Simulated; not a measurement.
What each level gives and costs: V2O5 (P1, 14 atoms in the cell)

Cell: a = 6.4721 Å, b = 6.4721 Å, c = 5.3924 Å, α = 102.69°, β = 102.69°, γ = 42.81°.

Program: an electronic-structure code, default PAW files made with PBE; each row names its functional.

Base settings: basis.ecutwfc = 420 eV; kpoints.mp_grid.grid = 3 3 2; hamiltonian.xc = pbe0; hamiltonian.pseudopotentials = {kind: paw} (the program's default PAW files); scf.occupations.method = fixed.

Differences are taken from PBE0, a reference of convenience: it is no measurement, and no ranking of the functionals follows.

Core times come from one kind of shared machine and are given to one figure; runs under 30 s give none.

The starting cell comes from a database of computed structures (which also holds hypothetical and non-ambient phases and stackings), without a prior relaxation at this level. Its atoms were displaced at random from the sites of space group no. 15. In the base run, with a pressure of about -18 GPa the cell is away from its equilibrium volume at this level. In the base run, forces exceed 1 eV/Å. The program's pressure includes its estimate of the finite-basis (Pulay) stress. Another mesh or the band path of this cell gives a smaller gap, so this value is not converged in the mesh.

```tsv
level	gap on the mesh less reference (eV)	pressure less reference (GPa)	largest difference in the force on any atom (eV/Å)	core time / reference (rough)
PBEsol	-1.894	4.51	1.283	–
HSE06	-0.738	0.23	0.051	0.9
PBE0	0.000	0.00	0.000	1
```

PBEsol ran in under 30 s, against roughly 300 s for PBE0.

Keys are those of the program.
